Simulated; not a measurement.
# Fermi-contact shifts in Li2VSiCO7

Wanted: contact shifts and dipolar anisotropies of 7Li, 13C and 29Si in paramagnetic Li2VSiCO7 at 330 K.

Main program and level: unnamed code; DFT, PBEsol+U, plane-wave PAW, default files (PAW set soft_2), collinear spin, scalar-relativistic.

## Step 1: The structure

The structure is monoclinic, space group P2_1 (No. 4). Conventional cell: a = 5.156 Å, b = 6.400 Å, c = 8.302 Å, α = 90.00°, β = 96.13°, γ = 90.00°. Nearest to V lie 6 O at 1.80 to 2.10 Å. Nearest to Si lie 4 O at 1.63 to 1.65 Å. O has 1 Si at 1.64 Å and 1 V at 1.90 Å and 1 Li at 2.23 Å nearest. Nearest to O lie 1 Si at 1.65 Å and 1 V at 1.80 Å and 1 Li at 2.21 Å. O has 1 Si at 1.63 Å and 1 V at 2.04 Å and 2 Li at 2.09 to 2.19 Å nearest. O has 1 Si at 1.64 Å and 1 V at 1.88 Å and 1 Li at 2.10 Å nearest. Farther neighbours and most contacts between anions are not listed.

The cell is a computed entry of the Materials Project; it need not be the form that is stable at ambient conditions. The atoms were relaxed beforehand at this level of theory at fixed cell, with all moments parallel.

## Step 2: Saturated spin state

The hyperfine field is read from the state with all V moments parallel, which stands for the saturated paramagnet. A Hubbard U holds the open shell closer to the ion than the plain functional does, which changes how much spin reaches the ligands.

File input.yaml:

```yaml
crystal:
  lattice:
    - [5.1563656772, 0.0, 0.0]
    - [0.0, 6.3997025061, 0.0]
    - [-0.8869253027, 0.0, 8.2543758715]
  atoms:
    - { symbol: V, position: [0.1873686761, 0.2564943091, 0.3275490344], spin: 1.0 }
    - { symbol: V, position: [0.8126313239, 0.7564943091, 0.6724509656], spin: 1.0 }
    - { symbol: Si, position: [0.2713918147, 0.7491910681, 0.4226245141] }
    - { symbol: Si, position: [0.7286081853, 0.2491910681, 0.5773754859] }
    - { symbol: O, position: [0.5828618615, 0.7799763074, 0.4785275789] }
    - { symbol: O, position: [0.4171381385, 0.2799763074, 0.5214724211] }
    - { symbol: O, position: [0.8848482119, 0.2273689457, 0.4150116888] }
    - { symbol: O, position: [0.1151517881, 0.7273689457, 0.5849883112] }
    - { symbol: O, position: [0.1594410784, 0.9401637001, 0.3047037993] }
    - { symbol: O, position: [0.8405589216, 0.4401637001, 0.6952962007] }
    - { symbol: O, position: [0.2072108704, 0.5478202111, 0.3025607728] }
    - { symbol: O, position: [0.7927891296, 0.0478202111, 0.6974392272] }
    - { symbol: O, position: [0.4819290593, 0.210805709, 0.185730796] }
    - { symbol: O, position: [0.5180709407, 0.710805709, 0.814269204] }
    - { symbol: O, position: [0.582676163, 0.7766560104, 0.0823317234] }
    - { symbol: O, position: [0.417323837, 0.2766560104, 0.9176682766] }
    - { symbol: O, position: [0.0857007361, 0.2676767569, 0.0762392732] }
    - { symbol: O, position: [0.9142992639, 0.7676767569, 0.9237607268] }
    - { symbol: C, position: [0.3322154492, 0.2504896786, 0.052480216] }
    - { symbol: C, position: [0.6677845508, 0.7504896786, 0.947519784] }
    - { symbol: Li, position: [0.7330085552, 0.9523023261, 0.2748175302] }
    - { symbol: Li, position: [0.2669914448, 0.4523023261, 0.7251824698] }
    - { symbol: Li, position: [0.1985802914, 0.7507774774, 0.1039490524] }
    - { symbol: Li, position: [0.8014197086, 0.2507774774, 0.8960509476] }
magnetization:
  spin_polarized: true
kpoints:
  mp_grid: { grid: [5, 4, 3] }
scf:
  lower_state_search: "off"
  occupations: { method: fermi_dirac, width: 0.02 }
hamiltonian:
  xc: pbesol
  hubbard: [{ species: V, l: d, u_eff: 3.25 }]
output:
  efg:
    contact_densities: true
    quadrupole_moments_barn: { V: -0.052, O: -0.02558, Li: -0.0401 }
  forces: false
  write_density: true
  write_potential: true
  elf: true
  volumetric_format: npy
```

Command:

```bash
$ dft run input.yaml --threads 4 --pin off --max-ram 16384MiB --backend cpu --events-out ev --progress --plain --runs-dir out
```

Numbers of over 12 decimals in the logs are rounded to 6 here.

Log:

```text
[a pick of lines, long numbers rounded; other set-up, energy and force rows are left out]
Functional definition: PBEsol
Crystal: 24 atoms, lattice volume = 272.388 Å³
Basis set: ecut = 420 eV, 5347 PW (Γ)
Symmetry: 2 space group operations
Magnetic group: BNS 4.7 (UNI 14), of the structure as read, at distance tolerance 6.5e-5 Å
k-points: 24 of 60 (time reversal used)
Functional: x = pbesol(κ = 0.804, μ = 0.123457), c = pbesol(β = 0.046)
SCF iter   1: F=—  HF=-16192.485876 eV  |F-HF|=—  |Δ(HF+E_count)|=         —  Δρ=1.21e-1 (↑1.21e-1 ↓6.22e-2)  dr2=1.66e2  dr2_m=2.88e0  M=2.948 μB ∫|m|=5.856 μB  β_m=1.00  ethr=3.10e-3  ⟨swp⟩=6.1  Hψ=18605  notcnv=0  defer=81
preconditioner: auto → Kerker (q_TF=auto, 2.436 Å⁻¹)  [metal: Δε(μ)=0.002 eV  Ē_g=13.705 eV  σ=0.020 eV  W_gap=0.02  n_scr=60 (ndim 8)  ℏωp=24.0 eV  f_vac=0.032  D(μ)=15.41/eV (n_scr^D=158)]
SCF iter   2: F=—  HF=-16185.403033 eV  |F-HF|=—  |Δ(HF+E_count)|=    7.08e0  Δρ=6.25e-2 (↑6.25e-2 ↓3.70e-2)  dr2=2.03e1  dr2_m=1.44e0  M=2.000 μB ∫|m|=2.988 μB  β_m=0.30  ethr=3.10e-3  ⟨swp⟩=3.0  Hψ=9270  notcnv=0  defer=858
preconditioner: auto → Resta (q_TF=auto, 2.436 Å⁻¹)  ε∞=3.7  [insulator: Δε(μ)=0.098 eV  Ē_g=14.584 eV  σ=0.020 eV  W_gap=0.81  n_scr=60 (ndim 8)  ℏωp=24.0 eV  f_vac=0.028  D(μ)=1.35/eV (n_scr^D=2)  ε∞_Penn≈3.7]
SCF iter   3: F=—  HF=-16182.632607 eV  |F-HF|=—  |Δ(HF+E_count)|=    2.77e0  Δρ=3.39e-2 (↑3.39e-2 ↓2.07e-2)  dr2=5.24e0  dr2_m=6.20e-1  M=2.000 μB ∫|m|=3.158 μB  β_m=0.30  ethr=3.10e-3  ⟨swp⟩=2.6  Hψ=8643  notcnv=0  defer=860
SCF iter   4: F=—  HF=-16182.211865 eV  |F-HF|=—  |Δ(HF+E_count)|=   4.21e-1  Δρ=1.71e-2 (↑1.58e-2 ↓1.71e-2)  dr2=1.73e0  dr2_m=2.62e-1  M=2.000 μB ∫|m|=3.244 μB  β_m=1.00  ethr=3.10e-3  ⟨swp⟩=2.0  Hψ=7270  notcnv=0  defer=864
SCF iter   5: F=—  HF=-16182.328864 eV  |F-HF|=—  |Δ(HF+E_count)|=   1.17e-1  Δρ=7.55e-3 (↑7.55e-3 ↓4.37e-3)  dr2=4.61e-1  dr2_m=1.95e-2  M=2.000 μB ∫|m|=2.910 μB  β_m=0.30  ethr=1.25e-3  ⟨swp⟩=2.1  Hψ=5733  notcnv=0  defer=866
SCF iter   6: F=—  HF=-16182.433364 eV  |F-HF|=—  |Δ(HF+E_count)|=   1.05e-1  Δρ=5.12e-3 (↑3.59e-3 ↓5.12e-3)  dr2=1.73e-1  dr2_m=5.63e-3  M=2.000 μB ∫|m|=2.937 μB  β_m=1.00  ethr=3.34e-4  ⟨swp⟩=2.3  Hψ=7138  notcnv=0  defer=860
SCF iter   7: F=—  HF=-16182.477270 eV  |F-HF|=—  |Δ(HF+E_count)|=   4.39e-2  Δρ=2.75e-3 (↑2.75e-3 ↓1.68e-3)  dr2=4.81e-2  dr2_m=2.95e-3  M=2.000 μB ∫|m|=2.788 μB  β_m=0.30  ethr=1.25e-4  ⟨swp⟩=2.9  Hψ=8449  notcnv=0  defer=968
SCF iter   8: F=—  HF=-16182.530428 eV  |F-HF|=—  |Δ(HF+E_count)|=   5.32e-2  Δρ=2.21e-3 (↑1.06e-3 ↓2.21e-3)  dr2=3.26e-2  dr2_m=1.47e-3  M=2.000 μB ∫|m|=2.771 μB  β_m=0.30  ethr=3.48e-5  ⟨swp⟩=2.4  Hψ=6466  notcnv=0  defer=968
SCF iter   9: F=—  HF=-16182.545227 eV  |F-HF|=—  |Δ(HF+E_count)|=   1.48e-2  Δρ=1.41e-3 (↑1.41e-3 ↓8.34e-4)  dr2=2.64e-3  dr2_m=2.75e-3  M=2.000 μB ∫|m|=2.711 μB  β_m=0.43  ethr=2.36e-5  ⟨swp⟩=2.0  Hψ=5507  notcnv=0  defer=978
SCF iter  10: F=—  HF=-16182.560890 eV  |F-HF|=—  |Δ(HF+E_count)|=   1.57e-2  Δρ=9.78e-4 (↑9.78e-4 ↓9.61e-4)  dr2=6.54e-4  dr2_m=2.18e-3  M=2.000 μB ∫|m|=2.665 μB  β_m=0.63  ethr=1.92e-6  ⟨swp⟩=2.0  Hψ=6388  notcnv=0  defer=978
[...]
SCF iter  14: F=—  HF=-16182.574670 eV  |F-HF|=—  |Δ(HF+E_count)|=   4.48e-5  Δρ=1.31e-4 (↑1.31e-4 ↓6.57e-5)  dr2=4.55e-5  dr2_m=9.90e-6  M=2.000 μB ∫|m|=2.506 μB  β_m=0.95  ethr=3.73e-8  ⟨swp⟩=2.0  Hψ=7334  notcnv=0  defer=978
SCF iter  15: F=—  HF=-16182.574767 eV  |F-HF|=—  |Δ(HF+E_count)|=   9.72e-5  Δρ=9.93e-5 (↑9.93e-5 ↓5.94e-5)  dr2=2.73e-5  dr2_m=6.37e-6  M=2.000 μB ∫|m|=2.506 μB  β_m=0.97  ethr=3.30e-8  ⟨swp⟩=2.0  Hψ=6806  notcnv=0  defer=978
SCF iter  16: F=—  HF=-16182.574884 eV  |F-HF|=—  |Δ(HF+E_count)|=   1.17e-4  Δρ=9.26e-5 (↑9.26e-5 ↓5.62e-5)  dr2=3.81e-5  dr2_m=2.45e-6  M=2.000 μB ∫|m|=2.508 μB  β_m=0.90  ethr=1.98e-8  ⟨swp⟩=2.0  Hψ=6864  notcnv=0  defer=978
SCF iter  17: F=—  HF=-16182.574929 eV  |F-HF|=—  |Δ(HF+E_count)|=   4.51e-5  Δρ=4.94e-5 (↑4.94e-5 ↓3.78e-5)  dr2=1.78e-5  dr2_m=7.74e-7  M=2.000 μB ∫|m|=2.510 μB  β_m=0.84  ethr=1.98e-8  ⟨swp⟩=2.3  Hψ=6889  notcnv=0  defer=978
SCF iter  18: F=—  HF=-16182.574929 eV  |F-HF|=—  |Δ(HF+E_count)|=   1.66e-7  Δρ=1.70e-5 (↑1.50e-5 ↓1.70e-5)  dr2=2.15e-6  dr2_m=1.72e-7  M=2.000 μB ∫|m|=2.510 μB  β_m=0.86  ethr=1.29e-8  ⟨swp⟩=2.0  Hψ=6810  notcnv=0  defer=978
SCF iter  19: F=—  HF=-16182.574929 eV  |F-HF|=—  |Δ(HF+E_count)|=   2.27e-7  Δρ=6.51e-6 (↑6.51e-6 ↓4.72e-6)  dr2=2.27e-7  dr2_m=1.85e-8  M=2.000 μB ∫|m|=2.511 μB  β_m=0.85  ethr=1.56e-9  ⟨swp⟩=2.0  Hψ=6381  notcnv=0  defer=978
SCF iter  20: F=—  HF=-16182.574929 eV  |F-HF|=—  |Δ(HF+E_count)|=   8.77e-8  Δρ=5.38e-6 (↑5.38e-6 ↓4.32e-6)  dr2=1.81e-7  dr2_m=8.35e-9  M=2.000 μB ∫|m|=2.511 μB  β_m=0.78  ethr=7.25e-11  ⟨swp⟩=14.8  Hψ=22278  notcnv=0
iter 21 met the thresholds in force, and the SCF goes on: an eigenvalue changes by 0.08 meV, over its tolerance of 0.06 meV (output.eigenvalues, Limitations)
SCF iter  21: F=-16182.574929 eV  HF=-16182.574929 eV  |F-HF|=5.16e-9  |Δ(HF+E_count)|=   1.73e-8  Δρ=3.29e-6 (↑3.29e-6 ↓1.47e-6)  dr2=2.75e-8  dr2_m=6.11e-9  M=2.000 μB ∫|m|=2.511 μB  β_m=0.89  ethr=7.25e-11  ⟨swp⟩=1.0  Hψ=10873  notcnv=0
[...]
atom   6  O  V_zz =    +6.357686   η = 0.7643   by run symmetry: allowed   C_q = -3.9324 MHz
            electrostatic potential = -618.898364 V   contact ρ = 2142.119102 e/Å³   contact ρ_s (e/Å³): all electrons -0.069540, valence -0.066227
  atom   7  O  V_zz =    +6.066597   η = 0.2724   by run symmetry: allowed   C_q = -3.7523 MHz
            electrostatic potential = -618.620120 V   contact ρ = 2142.424052 e/Å³   contact ρ_s (e/Å³): all electrons -0.072471, valence -0.133293
  atom   8  O  V_zz =    +6.066597   η = 0.2724   by run symmetry: allowed   C_q = -3.7523 MHz
            electrostatic potential = -618.620120 V   contact ρ = 2142.424052 e/Å³   contact ρ_s (e/Å³): all electrons -0.072471, valence -0.133293
  atom   9  O  V_zz =    +5.425966   η = 0.5895   by run symmetry: allowed   C_q = -3.3561 MHz
            electrostatic potential = -619.227131 V   contact ρ = 2142.009077 e/Å³   contact ρ_s (e/Å³): all electrons -0.012380, valence -0.025668
  atom  10  O  V_zz =    +5.425966   η = 0.5895   by run symmetry: allowed   C_q = -3.3561 MHz
            electrostatic potential = -619.227131 V   contact ρ = 2142.009077 e/Å³   contact ρ_s (e/Å³): all electrons -0.012380, valence -0.025668
  atom  11  O  V_zz =    +5.915975   η = 0.3679   by run symmetry: allowed   C_q = -3.6592 MHz
            electrostatic potential = -619.134414 V   contact ρ = 2142.338770 e/Å³   contact ρ_s (e/Å³): all electrons -0.012891, valence -0.043227
  atom  12  O  V_zz =    +5.915975   η = 0.3679   by run symmetry: allowed   C_q = -3.6592 MHz
            electrostatic potential = -619.134414 V   contact ρ = 2142.338770 e/Å³   contact ρ_s (e/Å³): all electrons -0.012891, valence -0.043227
  atom  13  O  V_zz =   +10.062086   η = 0.3751   by run symmetry: allowed   C_q = -6.2236 MHz
            electrostatic potential = -618.471725 V   contact ρ = 2143.702989 e/Å³   contact ρ_s (e/Å³): all electrons -0.013594, valence -0.043717
  atom  14  O  V_zz =   +10.062086   η = 0.3751   by run symmetry: allowed   C_q = -6.2236 MHz
            electrostatic potential = -618.471725 V   contact ρ = 2143.702989 e/Å³   contact ρ_s (e/Å³): all electrons -0.013594, valence -0.043717
  atom  15  O  V_zz =   +10.532396   η = 0.9516   by run symmetry: allowed   C_q = -6.5145 MHz
            electrostatic potential = -618.644714 V   contact ρ = 2142.563903 e/Å³   contact ρ_s (e/Å³): all electrons -0.005827, valence -0.009163
  atom  16  O  V_zz =   +10.532396   η = 0.9516   by run symmetry: allowed   C_q = -6.5145 MHz
            electrostatic potential = -618.644714 V   contact ρ = 2142.563903 e/Å³   contact ρ_s (e/Å³): all electrons -0.005827, valence -0.009163
  atom  17  O  V_zz =   +10.160589   η = 0.3494   by run symmetry: allowed   C_q = -6.2845 MHz
            electrostatic potential = -618.294380 V   contact ρ = 2143.221432 e/Å³   contact ρ_s (e/Å³): all electrons -0.029210, valence -0.049171
  atom  18  O  V_zz =   +10.160589   η = 0.3494   by run symmetry: allowed   C_q = -6.2845 MHz
            electrostatic potential = -618.294380 V   contact ρ = 2143.221432 e/Å³   contact ρ_s (e/Å³): all electrons -0.029210, valence -0.049171
  atom  19  C  V_zz =    +2.190821   η = 0.3259   by run symmetry: allowed
            electrostatic potential = -407.755247 V   contact ρ = 860.056072 e/Å³   contact ρ_s (e/Å³): all electrons +0.039961, valence +0.043001
  atom  20  C  V_zz =    +2.190821   η = 0.3259   by run symmetry: allowed
            electrostatic potential = -407.755247 V   contact ρ = 860.056072 e/Å³   contact ρ_s (e/Å³): all electrons +0.039961, valence +0.043001
  atom  21  Li V_zz =    -0.099480   η = 0.7977   by run symmetry: allowed   C_q = +0.0965 MHz
            electrostatic potential = -166.654281 V   contact ρ = 92.849953 e/Å³   contact ρ_s (e/Å³): all electrons +0.001598, valence +0.001555
  atom  22  Li V_zz =    -0.099480   η = 0.7977   by run symmetry: allowed   C_q = +0.0965 MHz
            electrostatic potential = -166.654281 V   contact ρ = 92.849953 e/Å³   contact ρ_s (e/Å³): all electrons +0.001598, valence +0.001555
  atom  23  Li V_zz =    -0.106972   η = 0.9460   by run symmetry: allowed   C_q = +0.1037 MHz
            electrostatic potential = -167.050705 V   contact ρ = 92.947512 e/Å³   contact ρ_s (e/Å³): all electrons +0.002258, valence +0.002211
  atom  24  Li V_zz =    -0.106972   η = 0.9460   by run symmetry: allowed   C_q = +0.1037 MHz
            electrostatic potential = -167.050705 V   contact ρ = 92.947512 e/Å³   contact ρ_s (e/Å³): all electrons +0.002258, valence +0.002211
--- Band table (eV; the first three rows and the last of 48) ---
  k-point 0 ↑: bands = ["-61.4502", "-61.4502", "-39.2491", "-39.2490", "-38.9505", "-38.9503", "-35.6485", "-35.6484", "-35.2433", "-35.2432", "-35.1756", "-35.1755", "-18.3205", "-18.2422", "-15.4048", "-15.3979", "-15.1013", "-14.8377", "-14.8043", "-14.6927", "-13.8837", "-13.6978", "-13.5546", "-13.4651", "-13.1274", "-13.1220", "-4.1834", "-4.0705", "-3.3112", "-3.1124", "-2.8461", "-2.7424", "-2.7197", "-2.562 [...]
  k-point 1 ↑: bands = ["-61.4502", "-61.4502", "-39.2491", "-39.2490", "-38.9505", "-38.9503", "-35.6485", "-35.6484", "-35.2433", "-35.2432", "-35.1756", "-35.1755", "-18.3193", "-18.2430", "-15.4514", "-15.3744", "-15.0712", "-14.8549", "-14.7908", "-14.6891", "-13.8898", "-13.6989", "-13.5543", "-13.4651", "-13.1270", "-13.1223", "-4.1733", "-4.1189", "-3.3044", "-3.1053", "-2.7902", "-2.7554", "-2.7048", "-2.581 [...]
  k-point 2 ↑: bands = ["-61.4502", "-61.4502", "-39.2491", "-39.2490", "-38.9505", "-38.9503", "-35.6485", "-35.6484", "-35.2433", "-35.2432", "-35.1756", "-35.1755", "-18.3091", "-18.2537", "-15.3946", "-15.3931", "-15.0528", "-14.8562", "-14.7974", "-14.7173", "-13.8360", "-13.6976", "-13.5562", "-13.4523", "-13.2098", "-13.1732", "-4.1685", "-4.0900", "-3.2087", "-3.1002", "-2.7823", "-2.7442", "-2.7357", "-2.583 [...]
  k-point 23 ↓: bands = ["-60.3996", "-60.3996", "-39.2482", "-39.2482", "-38.9497", "-38.9497", "-35.1612", "-35.1612", "-33.9698", "-33.9698", "-33.8333", "-33.8333", "-18.2743", "-18.2743", "-15.3819", "-15.3819", "-14.8724", "-14.8724", "-14.8073", "-14.8073", "-13.8694", "-13.8694", "-13.5150", "-13.5150", "-13.2458", "-13.2458", "-4.0476", "-4.0476", "-3.1229", "-3.1229", "-2.7154", "-2.7154", "-2.5155", "-2.51 [...]
Occupation matrices written to <dir>
[key lines of the parts left out:]
SCF converged after 22 iterations
Magnetization: 2.0000 μB (70.0000 up, 68.0000 down)
Free energy (F): -16182.574929 eV
Fermi energy:    4.772601 eV
```

Wall time 62 s (4 threads of Intel Xeon Platinum 8375C at 2.90GHz (Ice Lake), shared host); peak memory 1.6 GiB.

The cell holds 2.00 μB on 2 V, so S = 0.50. The contact field is B = (2μ₀/3) μB ρ_s, 7.769 T for 1 e/Å³, and A_iso = γB/(2πS) sums over all ions. The valence part leaves out the polarisation of the shells that the files keep in the core (H has none; for Li and Na most or all inner electrons count as valence):

| site | atom | atoms in cell | links to V | field (T) | valence part (T) | A_iso (MHz) |
| --- | --- | --- | --- | --- | --- | --- |
| Li(1) | 21 | 2 | 3 V through links of 92 to 98° (2) and 111 to 117° (2) | 0.0124 | 0.0121 | 0.411 |
| Li(2) | 23 | 2 | 3 V through links of 130 to 135° (2) and 147° (1) | 0.0175 | 0.0172 | 0.581 |
| C | 19 | 2 | 1 V through links of 90 to 93° (2) | 0.310 | 0.334 | 6.65 |
| Si | 3 | 2 | 4 V through links of 132 to 137° (3) and 147° (1) | 1.85 | 1.85 | -31.3 |
| O(1) | 5 | 2 | bonded to 1 V at 1.90 Å | -0.540 | -0.515 | 6.24 |
| O(2) | 7 | 2 | bonded to 1 V at 1.80 Å | -0.563 | -1.04 | 6.50 |
| O(3) | 9 | 2 | bonded to 1 V at 2.04 Å | -0.0962 | -0.199 | 1.11 |
| O(4) | 11 | 2 | bonded to 1 V at 1.88 Å | -0.100 | -0.336 | 1.16 |
| O(5) | 13 | 2 | bonded to 1 V at 2.04 Å | -0.106 | -0.340 | 1.22 |
| O(6) | 15 | 2 | no V within 3.2 Å | -0.0453 | -0.0712 | 0.523 |
| O(7) | 17 | 2 | bonded to 1 V at 2.10 Å | -0.227 | -0.382 | 2.62 |

Spin density in the ac plane at fractional y = 0.249, with atoms of V and Si and O and C and Li within 0.2 Å of it.

Ten even steps from '0' (0.0 e/Å³) to '9' (1.0 e/Å³), each cell a mean:
```
00000000000000
00000000000000
00000000000000
00000000000000
00000000000000
00000000000000
00000000000000
00000000000000
00000000000000
00000000000000
00000000000000
00000000000000
00000000000000
00452000000000
02992000000000
02640000000000
00110000000000
00000000000000
00000000000000
00000000000000
00000000000000
00000000000000
```
Columns run along a (5.2 Å), rows up along c (8.3 Å). Atoms in or near the plane, at fractional coordinates: V at (0.19, 0.33), Si at (0.73, 0.58), O at (0.42, 0.52), O at (0.88, 0.42), O at (0.42, 0.92), O at (0.09, 0.08), C at (0.33, 0.05), Li at (0.80, 0.90).

## Step 3: Reversing single moments

Above the ordering point the moments are not free: their couplings set the Weiss constant, which scales every shift. Reversing one ion measures these couplings, and shows at once how much of each shift that ion sends.

input.yaml: that of step 2 with these lines changed.

```diff
@@ -6,4 +6,4 @@
   atoms:
-    - { symbol: V, position: [0.1873686761, 0.2564943091, 0.3275490344], spin: 1.0 }
-    - { symbol: V, position: [0.8126313239, 0.7564943091, 0.6724509656], spin: 1.0 }
+    - { symbol: V, position: [0.1873686761, 0.2564943091, 0.3275490344], spin: -0.8 }
+    - { symbol: V, position: [0.8126313239, 0.7564943091, 0.6724509656], spin: 0.8 }
     - { symbol: Si, position: [0.2713918147, 0.7491910681, 0.4226245141] }
@@ -45,5 +45 @@
   forces: false
-  write_density: true
-  write_potential: true
-  elf: true
-  volumetric_format: npy
```

Log:

```text
[a pick of lines, long numbers rounded; other set-up, energy and force rows are left out]
[...]
atom   1  V  V_zz =    +7.029997   η = 0.8042   by run symmetry: allowed   C_q = -8.8392 MHz
[...]
atom   2  V  V_zz =    +7.029716   η = 0.8042   by run symmetry: allowed   C_q = -8.8388 MHz
[...]
atom   3  Si V_zz =    +1.137977   η = 0.7042   by run symmetry: allowed
[...]
atom   4  Si V_zz =    +1.137990   η = 0.7043   by run symmetry: allowed
[...]
atom   5  O  V_zz =    +6.356731   η = 0.7701   by run symmetry: allowed   C_q = -3.9318 MHz
[...]
atom   6  O  V_zz =    +6.356704   η = 0.7701   by run symmetry: allowed   C_q = -3.9318 MHz
[...]
atom   7  O  V_zz =    +6.065938   η = 0.2744   by run symmetry: allowed   C_q = -3.7519 MHz
[...]
atom   8  O  V_zz =    +6.065899   η = 0.2744   by run symmetry: allowed   C_q = -3.7519 MHz
[...]
atom  14  O  V_zz =   +10.060647   η = 0.3745   by run symmetry: allowed   C_q = -6.2227 MHz
[...]
atom  15  O  V_zz =   +10.532168   η = 0.9517   by run symmetry: allowed   C_q = -6.5144 MHz
[...]
atom  16  O  V_zz =   +10.532164   η = 0.9517   by run symmetry: allowed   C_q = -6.5144 MHz
[...]
atom  17  O  V_zz =   +10.160083   η = 0.3494   by run symmetry: allowed   C_q = -6.2842 MHz
[...]
atom  18  O  V_zz =   +10.160128   η = 0.3494   by run symmetry: allowed   C_q = -6.2843 MHz
[...]
atom  19  C  V_zz =    +2.190632   η = 0.3260   by run symmetry: allowed
[...]
atom  20  C  V_zz =    +2.190635   η = 0.3260   by run symmetry: allowed
[...]
atom  21  Li V_zz =    -0.099488   η = 0.7982   by run symmetry: allowed   C_q = +0.0965 MHz
[...]
atom  22  Li V_zz =    -0.099488   η = 0.7983   by run symmetry: allowed   C_q = +0.0965 MHz
[...]
atom  23  Li V_zz =    -0.106860   η = 0.9472   by run symmetry: allowed   C_q = +0.1036 MHz
[...]
atom  24  Li V_zz =    -0.106862   η = 0.9471   by run symmetry: allowed   C_q = +0.1036 MHz
[...]
Occupation matrices written to <dir>
```

Run time: 76 s. Hardware: 4 threads; peak memory 1.9 GiB.

The parallel state has -16182.5749 eV at zero smearing. Each flip reverses one ion with all its periodic images. It gives an energy and, by half the change of the contact field, the share of that set of ions in each shift at 330 K (ppm; atoms of one site can get unlike shares):

| atom reversed | energy (eV) | change (meV) | Li(1) | Li(2) | C | Si | O(1) | O(2) | O(3) |
| --- | --- | --- | --- | --- | --- | --- | --- | --- | --- |
| V1 | -16182.5735 | 1.4 | -15 / 40 | -19 / 55 | 5.3 / 627 | 950 / 2810 | -1420 / 325 | -1310 / 161 | -234 / 38 |

In mean-field theory Θ = ΔE (S + 1) / (6 S k_B): Θ = 8 K. Couplings between an ion and its own images are missing, and in this cell images lie no farther than 1.2 times the shortest distance between magnetic ions, so couplings that may matter are lost and this Θ is not relied on. Θ = 0 is used for the shifts.

(Continued in part 2 of 2.)

[Logs are printed without paths, hosts, clocks, repeated set-up lines and the standing remarks that a program may print on its own settings, such as how far it seeks lower states.]

[Hosts, paths, dates, database ids (printed as entryN), source tags and the programs' standing remarks are cut or masked in the printed files.]
